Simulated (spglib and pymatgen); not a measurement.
Y$_{3}$(Al$_{3}$Os)$_{4}$: one structure

A powder of Y$_{3}$(Al$_{3}$Os)$_{4}$ is hexagonal.

Simulated powder pattern, Co Kα, λ = 1.79026 Å (kinematic, ideal powder, no thermal factors, no anomalous dispersion; the 18 strongest lines at most, above 1 %, up to 2θ = 90°):

```tsv
2θ (°)	I/Imax (%)
21.66	27
27.22	59
29.36	6.7
35.06	100
42.85	6.1
43.09	14
44.15	22
48.11	54
52.65	30
53.34	29
56.16	9.0
60.91	22
67.35	28
74.08	12
75.31	17
77.03	7.3
81.15	22
89.83	7.9
```

Assign Miller indices and find the cell.

Centring P, a = 8.7834 Å, b = 8.7834 Å, c = 9.5267 Å, α = 90.00°, β = 90.00°, γ = 120.00°. Lines: 21.66° (0002), 27.22° (2 0 -2 0), 29.36° (2 0 -2 1), 35.06° (2 0 -2 2), 42.85° (3 0 -3 1), 43.09° (2 0 -2 3), 44.15° (0004), 48.11° (2 2 -4 0), 52.65° (2 0 -2 4), 53.34° (2 2 -4 2), 56.16° (4 0 -4 0), 60.91° (4 0 -4 2), 67.35° (2 2 -4 4), 74.08° (4 0 -4 4), 75.31° (2 0 -2 6), 77.03° (4 2 -6 0), 81.15° (4 2 -6 2), 89.83° (6 0 -6 0). The structure behind the pattern has space group P6₃/mmc (No. 194); the lines alone need not fix it.

Coordinates from mp-1207814 of the Materials Project (computed, not measured). By spglib and pymatgen, symprec 0.01 Å.
